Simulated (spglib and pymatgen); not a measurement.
**YTm$_{3}$: a form to analyse**

Space group P6₃/mmc (No. 194); a = 7.1908 Å, b = 7.1908 Å, c = 5.5309 Å, α = 90.00°, β = 90.00°, γ = 120.00°

```tsv
atom	site	symmetry	x	y	z
Y	2d	-6m2	0.6667	0.3333	0.2500
Tm	6h	mm2	0.1653	0.3306	0.2500
```

Problem. List the spots of the zero-order Laue zone for the beam along [111].

Solution. one of each Friedel pair, out to 0.96 1/Å (kinematic intensities, thin crystal, no double diffraction; above 0.5 % of the strongest):

```csv
hkl,g (1/Å),d (Å),I (%)
2 -2 0,0.321,3.114,81
1 1 -2,0.456,2.192,0.8
3 -2 -1,0.462,2.166,0.8
2 -3 1,0.462,2.166,0.8
3 -3 0,0.482,2.076,0.8
2 0 -2,0.484,2.068,43
0 2 -2,0.484,2.068,43
4 -4 0,0.642,1.557,27
4 -2 -2,0.663,1.507,100
2 -4 2,0.663,1.507,100
2 1 -3,0.689,1.451,0.6
1 2 -3,0.689,1.451,0.6
2 2 -4,0.912,1.096,51
6 -4 -2,0.923,1.083,12
4 -6 2,0.923,1.083,12
6 -6 0,0.963,1.038,45
```

Coordinates from mp-1187880 of the Materials Project (computed, not measured). Worked out with spglib and pymatgen to 0.01 Å.
